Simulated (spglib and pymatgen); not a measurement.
```cif
data_Al8Fe8Hf8
_chemical_formula_sum 'Hf8 Al8 Fe8'
_space_group_name_H-M_alt 'Amm2'
_space_group_IT_number 38
_space_group_name_Hall 'A 2 -2'
_cell_length_a 8.27893
_cell_length_b 5.08655
_cell_length_c 8.86170
_cell_angle_alpha 90.000
_cell_angle_beta 90.000
_cell_angle_gamma 90.000
loop_
_atom_site_label
_atom_site_type_symbol
_atom_site_symmetry_multiplicity
_atom_site_Wyckoff_symbol
_atom_site_fract_x
_atom_site_fract_y
_atom_site_fract_z
_atom_site_occupancy
Hf1 Hf 4 c 0.18168 0.00000 0.66723 1
Hf2 Hf 4 c 0.29493 0.00000 0.33693 1
Al1 Al 2 a 0.00000 0.00000 0.16695 1
Al2 Al 4 e 0.50000 0.24843 0.08291 1
Al3 Al 2 b 0.50000 0.50000 0.33381 1
Fe1 Fe 4 c 0.24534 0.00000 0.99701 1
Fe2 Fe 4 d 0.00000 0.25065 0.41549 1
```

Problem. Describe the stacking of atomic layers parallel to (011) and the surface mesh of an ideal cut.

Solution. Surface mesh 5.109 Å × 8.279 Å, angle 90.0°, area 42.30 Å². The stacking repeats (up to a lateral shift) every 4.411 Å. Layers (atoms within 0.1 Å grouped), per mesh:

| layer | height (Å) | atoms | gap to next (Å) |
|---|---|---|---|
| 1 | 0.00 | Fe Hf2 | 0.74 |
| 2 | 0.74 | Al2 | 0.72 |
| 3 | 1.46 | Fe2 | 0.75 |
| 4 | 2.20 | Fe Al | 0.75 |
| 5 | 2.95 | Al Hf2 | 1.46 |

The structure is the DFT-relaxed one (GGA, GGA+U or r2SCAN) of Materials Project entry mp-1224488. (spglib and pymatgen; tolerance 0.01 Å.)
